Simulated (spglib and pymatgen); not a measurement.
## La2NiO4: one structure

```
CELL_PARAMETERS angstrom
     -1.96205     1.96205     6.26018
      1.96205    -1.96205     6.26018
      1.96205     1.96205    -6.26018
ATOMIC_POSITIONS crystal
  La 0.36347 0.36347 0.00000
  La 0.63653 0.63653 0.00000
  Ni 0.00000 0.00000 0.00000
  O  0.17899 0.17899 0.00000
  O  0.82101 0.82101 0.00000
  O  0.00000 0.50000 0.50000
  O  0.50000 0.00000 0.50000
```

Task: Give it as an XYZ file.

Result: 
```xyz
7
Lattice="-1.9620 1.9620 6.2602 1.9620 -1.9620 6.2602 1.9620 1.9620 -6.2602" Properties=species:S:1:pos:R:3 pbc="T T T"
La     0.0000     0.0000     4.5508
La     0.0000     0.0000     7.9696
Ni     0.0000     0.0000     0.0000
O      0.0000     0.0000     2.2410
O      0.0000     0.0000    10.2793
O      1.9620     0.0000     0.0000
O      0.0000     1.9620     0.0000
```

The structure is the DFT-relaxed one (GGA, GGA+U or r2SCAN) of Materials Project entry mp-21326. (spglib and pymatgen; tolerance 0.01 Å.)
